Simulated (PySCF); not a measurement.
Gas-phase reaction: 3 SnH2F2 + 2 Cl → 2 SnH3Cl + 2 F2 + SnF2

Energies from PySCF, thermal terms from the rigid-rotor harmonic-oscillator model, ideal gas at 1 bar. † marks an energy on the PBE0/def2-TZVP geometry and frequencies. MP2 and CCSD(T) freeze the core. Open shells (unrestricted): Cl (multiplicity 2, electronic degeneracy 6); the rest are closed-shell singlets. Spin-orbit splitting is ignored; it lowers the true energy and changes the entropy of Cl. Sn: scalar-relativistic def2 core potential, no spin-orbit coupling. SnH2F2, SnH3Cl: computed as isolated molecules; such fragments, hydroxides, amides, oligomers or adducts are transient or little studied in the gas. MP2 isn't extrapolated to the basis-set limit; its ΔH°(298 K) is 710.9 kJ in def2-SVP and 674.9 kJ in def2-TZVPP. CCSD(T) isn't extrapolated to the basis-set limit; its ΔH°(298 K) is 649.0 kJ in def2-SVP and 651.2 kJ in def2-TZVPP. The harmonic model lacks anharmonicity and excited electronic states, which grow with temperature; levels with a mode under 35 cm⁻¹ are left out.

ΔH° and ΔS° at 298 K: CCSD(T)/def2-SVP† 649 kJ, 25 J/K; HF/def2-TZVP† 878 kJ, 25 J/K; MP2/def2-SVP† 711 kJ, 25 J/K; PBE0/def2-SVP† 564 kJ, 25 J/K.

With the heat capacities included, give log10 K (1 bar) at 600, 800, 1400, 1800, 2500 K from CCSD(T)/def2-SVP†, HF/def2-TZVP†, MP2/def2-SVP†, PBE0/def2-SVP†.


```
T (K)  CCSD(T)/def2-SVP†  HF/def2-TZVP†  MP2/def2-SVP†  PBE0/def2-SVP†
-----  -----------------  -------------  -------------  --------------
600                -55.3          -75.3          -60.7           -47.9
800                -41.4          -56.3          -45.4           -35.8
1400               -23.6          -32.1          -25.9           -20.4
1800               -18.4          -25.0          -20.2           -15.9
2500               -13.3          -18.1          -14.6           -11.6
```
